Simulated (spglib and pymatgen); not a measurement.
Sr2WO5: one structure

Space group Pnma (No. 62); a = 7.220 Å, b = 5.552 Å, c = 10.979 Å, α = β = γ = 90.00°

```csv
atom,site,symmetry,x,y,z
Sr,4c,.m.,0.0197,0.2500,0.2175
Sr,4c,.m.,0.1797,0.7500,0.4153
W,4c,.m.,0.1865,0.7500,0.0643
O,8d,1,0.1604,0.0015,0.6104
O,4a,-1,0.0000,0.0000,0.0000
O,4c,.m.,0.2260,0.2500,0.3958
O,4c,.m.,0.0395,0.7500,0.2046
```

Primitive lattice vectors (Å):
```
 7.2200   0.0000   0.0000
 0.0000   5.5522   0.0000
 0.0000   0.0000  10.9794
```

Q: Give the reciprocal lattice vectors (with 2π) and the volume of the Brillouin zone.

A: rows in 1/Å:
```
0.8703  0.0000  0.0000
0.0000  1.1317  0.0000
0.0000  0.0000  0.5723
```

Zone volume 0.5636 Å⁻³.

Q: How many irreducible k-points remain of a Γ-centred 6×6×4 mesh, with time reversal?

A: 48 of 144.

Structure: Materials Project mp-772676, relaxed with DFT. By spglib and pymatgen, symprec 0.01 Å.
